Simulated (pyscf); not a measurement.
# Substitution at Si: H₃Si–CH₂–SiH₃ + H atom (H•) → silane (SiH₄) + •H₂C–SiH₃

Gas phase, doublet surface, charge 0. Bonds broken: Si1–C2. Bonds formed: Si1–H12. Optimised with ωB97X-D3(BJ)/def2-SVP in PySCF.

Transition state (Å):

```xyz
12

Si    -0.2357    -1.0099    -0.3621
C     -0.5144     1.0402    -0.3980
Si    -1.6368     1.5533     1.0163
H     -1.7058    -1.2778    -0.5047
H      0.3560    -0.9710     1.0169
H      0.6424    -0.8598    -1.5821
H      0.4984     1.4662    -0.3315
H     -0.9360     1.2527    -1.3923
H     -1.8445     3.0336     1.0027
H     -2.9630     0.8831     0.8865
H     -1.0253     1.1682     2.3210
H      0.0683    -2.5664    -0.4601
```

One imaginary mode, 611i cm⁻¹; descent along it reached the two sides named.

```csv
bond,change,reactant side (Å),saddle,product side
Si1–C2,breaks,1.880,2.069,3.4
Si1–H12,forms,3.6,1.589,1.492
```

Electronic energies relative to the separated reactants (kcal/mol):

```json
[
 {"level": "ωB97X-D3(BJ)/def2-TZVP", "barrier": "12.6", "reaction energy": "-2.5", "reverse barrier": "15.1"},
 {"level": "PBE/def2-TZVP", "barrier": "3.1", "reaction energy": "-4.9", "reverse barrier": "8.0"},
 {"level": "r²SCAN/def2-TZVP", "barrier": "3.2", "reaction energy": "-8.3", "reverse barrier": "11.5"},
 {"level": "B3LYP-D3(BJ)/def2-TZVP", "barrier": "5.9", "reaction energy": "-8.4", "reverse barrier": "14.4"},
 {"level": "PBE0-D3(BJ)/def2-TZVP", "barrier": "7.7", "reaction energy": "-3.4", "reverse barrier": "11.1"},
 {"level": "M06-2X/def2-TZVP", "barrier": "12.1", "reaction energy": "-3.8", "reverse barrier": "16.0"},
 {"level": "ωB97M-D3(BJ)/def2-TZVP", "barrier": "12.0", "reaction energy": "-4.8", "reverse barrier": "16.8"},
 {"level": "HF/def2-TZVP", "barrier": "32.1", "reaction energy": "-12.8", "reverse barrier": "44.9"}
]
```

With ωB97M-D3(BJ)/def2-TZVP energies and thermal terms (ideal gas, 1 atm, RRHO with modes under 100 cm⁻¹ raised to 100, one conformer, R ln 2 for chiral ones without a mode under 150 cm⁻¹), in kcal/mol:

```tsv
T (K)	ΔH‡	ΔG‡	ΔH	ΔG
298	12.4	18.7	-4.0	-7.7
600	11.9	25.3	-5.0	-11.0
900	11.4	32.0	-6.1	-13.7
1200	11.1	39.0	-7.2	-16.1
```

Abstraction by the radical was not located in this set and often lies lower. •H₂C–SiH₃ lies 10.6 kcal/mol over its isomer H₃C–SiH₂• (electronic energy, ωB97M-D3(BJ)). This is the saddle that the search found; another between the same sides may lie lower. The angle at the attacked Si is 174°.
